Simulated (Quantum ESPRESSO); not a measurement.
```cif
data_vos
_symmetry_space_group_name_H-M 'Pm-3m'
_symmetry_Int_Tables_number 221
_cell_length_a 3.0166
_cell_length_b 3.0166
_cell_length_c 3.0166
_cell_angle_alpha 90.000
_cell_angle_beta 90.000
_cell_angle_gamma 90.000
_cell_volume 27.45
loop_
_atom_site_label
_atom_site_type_symbol
_atom_site_symmetry_multiplicity
_atom_site_Wyckoff_symbol
_atom_site_fract_x
_atom_site_fract_y
_atom_site_fract_z
_atom_site_occupancy
V1 V 1 a 0.00000 0.00000 0.00000 1
Os1 Os 1 b 0.50000 0.50000 0.50000 1
_calc_subject 'VOs: energy against a fixed spin moment'
_calc_method 'PBE; plane waves with GBRV 1.5 PBE potentials, no spin-orbit coupling (and 1 further level or step)'
_calc_program 'Quantum ESPRESSO 7.5'
_calc_settings_of_one_run 'GBRV 1.5 PBE, potential files Os: os_pbe_v1.2.uspp.F.UPF, V: v_pbe_v1.4.uspp.F.UPF, cutoff 544.23 eV, 10×10×10 k-mesh, 23 bands, methfessel-paxton occupations, smearing width 0.136 eV, collinear spin, SCF threshold 4.00e-9, starting moments 1.5 1 μB'
_calc_cost '9 runs, 2.7 min in all on 2 MPI ranks of Arm Neoverse V2, shared host (the runs of this entry)'
_calc_notes 'The run is spin-polarised, with a total moment of 0.23 μB a cell (absolute 0.28). All runs start parallel; opposed orders may lie lower.'
_calc_moment_of_the_free_run '0.23 μB a cell'
_calc_energy_at_zero_total_moment '0.649 meV a cell over the lowest'
_calc_delta_e_delta_m2_from_the_lowest_point_to_0p48_and_to_0p00_mu_b '47 and 12 meV/μB²'
```

[Logs and program files are shortened in this print: banners, set-up blocks, solver, clock and traceback lines can be left out without a mark of their own.]

[Logs are printed without paths, hosts, clocks, repeated set-up lines and the standing remarks that a program may print on its own settings, such as how far it seeks lower states.]

[Hosts, paths, dates, database ids (printed as entryN), source tags and the programs' standing remarks are cut or masked in the printed files.]

[Where a cell is said to come from a database of computed structures, the database is the Materials Project.]
